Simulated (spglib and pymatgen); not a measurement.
```cif
data_Ce2K2S8Si2
_chemical_formula_sum 'K2 Ce2 Si2 S8'
_space_group_name_H-M_alt 'P21'
_space_group_IT_number 4
_space_group_name_Hall 'P 2yb'
_cell_length_a 6.58293
_cell_length_b 6.67162
_cell_length_c 8.66496
_cell_angle_alpha 90.000
_cell_angle_beta 107.245
_cell_angle_gamma 90.000
loop_
_space_group_symop_operation_xyz
  'x, y, z'
  '-x, y+1/2, -z'
loop_
_atom_site_label
_atom_site_type_symbol
_atom_site_symmetry_multiplicity
_atom_site_Wyckoff_symbol
_atom_site_fract_x
_atom_site_fract_y
_atom_site_fract_z
_atom_site_occupancy
K1 K 2 a 0.27414 0.00069 0.06714 1
Ce1 Ce 2 a 0.23342 0.02099 0.55428 1
Si1 Si 2 a 0.21535 0.48829 0.31645 1
S1 S 2 a 0.40152 0.45016 0.56209 1
S2 S 2 a 0.40907 0.48912 0.16267 1
S3 S 2 a 0.02454 0.75049 0.28570 1
S4 S 2 a 0.01204 0.75327 0.73093 1
```

Problem. How many optical modes are there at Γ, of which symmetry, and which show in IR and Raman spectra?

Solution. Point group 2, 14 atoms in the primitive cell, 42 modes. Γ = 21A + 21B. Acoustic: A + 2B. IR active: 20A + 19B. Raman active: 20A + 19B. Silent: none. (Labels as in phonopy's character tables, standard setting.)

The structure is the DFT-relaxed one (GGA, GGA+U or r2SCAN) of Materials Project entry mp-22809. Analysis: spglib and pymatgen, 0.01 Å.
